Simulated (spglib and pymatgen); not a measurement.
A powder of PmAs₃ is tetragonal.

Simulated powder pattern, Mo Kα, λ = 0.71073 Å (kinematic, ideal powder, no thermal factors, no anomalous dispersion; the 18 strongest lines at most, above 1 %, up to 2θ = 45°):

```
2θ (°)  I/Imax (%)
------  ----------
8.05           3.3
10.65          7.1
13.96          1.9
15.62          2.9
16.14          100
19.80           23
21.40          2.5
22.53          3.3
25.32          1.5
25.65           22
28.14           25
30.17          1.8
32.61           34
36.35          1.3
38.44          6.1
40.22           13
43.60           15
```

Task: What lattice and cell parameters give these lines?

Result: Centring I, a = b = 4.135 Å, c = 10.126 Å, α = β = γ = 90.00°. Lines: 8.05° (002), 10.65° (101), 13.96° (110), 15.62° (103), 16.14° (112)+(004), 19.80° (200), 21.40° (202)+(114), 22.53° (211)+(105), 25.32° (213), 25.65° (204), 28.14° (116)+(220), 30.17° (215)+(301), 32.61° (312)+(224), 36.35° (321)+(217), 38.44° (208), 40.22° (316)+(400), 43.60° (332)+(404). The structure behind the pattern has space group I4/mmm (No. 139); the lines alone need not fix it.

Coordinates from mp-1186535 of the Materials Project (computed, not measured). By spglib and pymatgen, symprec 0.01 Å.
